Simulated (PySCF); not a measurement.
Gas-phase reaction: 3 AlCl2F + 4 AlH3 → 6 AlH2Cl + AlF3

Method: PySCF energies plus ideal-gas RRHO corrections (1 bar). † marks an energy on the PBE0/def2-TZVP geometry and frequencies. MP2 and CCSD(T) freeze the core. All species are closed-shell singlets. AlH3, AlH2Cl: computed as isolated molecules; such fragments, hydroxides, amides, oligomers or adducts are transient or little studied in the gas. MP2 isn't extrapolated to the basis-set limit; its ΔH°(298 K) is -40.6 kJ in def2-SVP and -46.7 kJ in def2-TZVPP. CCSD(T) isn't extrapolated to the basis-set limit; its ΔH°(298 K) is -41.7 kJ in def2-SVP and -45.0 kJ in def2-TZVPP. The harmonic model lacks anharmonicity and excited electronic states, which grow with temperature; levels with a mode under 35 cm⁻¹ are left out.

ΔH° and ΔS° at 298 K: CCSD(T)/def2-SVP† -42 kJ, 35 J/K; M06-2X/def2-TZVP† -52 kJ, 35 J/K; MP2/def2-TZVPP† -47 kJ, 35 J/K; PBE/def2-TZVP† -52 kJ, 35 J/K; PBE0/def2-SVP† -49 kJ, 35 J/K.

### Question
With the heat capacities included, give log10 K (1 bar) at 500, 1200, 1400, 1600, 1800 K from CCSD(T)/def2-SVP†, M06-2X/def2-TZVP†, MP2/def2-TZVPP†, PBE/def2-TZVP†, PBE0/def2-SVP†.

### Answer
```
T (K)  CCSD(T)/def2-SVP†  M06-2X/def2-TZVP†  MP2/def2-TZVPP†  PBE/def2-TZVP†  PBE0/def2-SVP†
-----  -----------------  -----------------  ---------------  --------------  --------------
500                  6.1                7.2              6.7             7.2             6.9
1200                 3.5                3.9              3.7             3.9             3.8
1400                 3.2                3.6              3.4             3.6             3.5
1600                 3.0                3.4              3.2             3.4             3.3
1800                 2.9                3.2              3.0             3.2             3.1
```
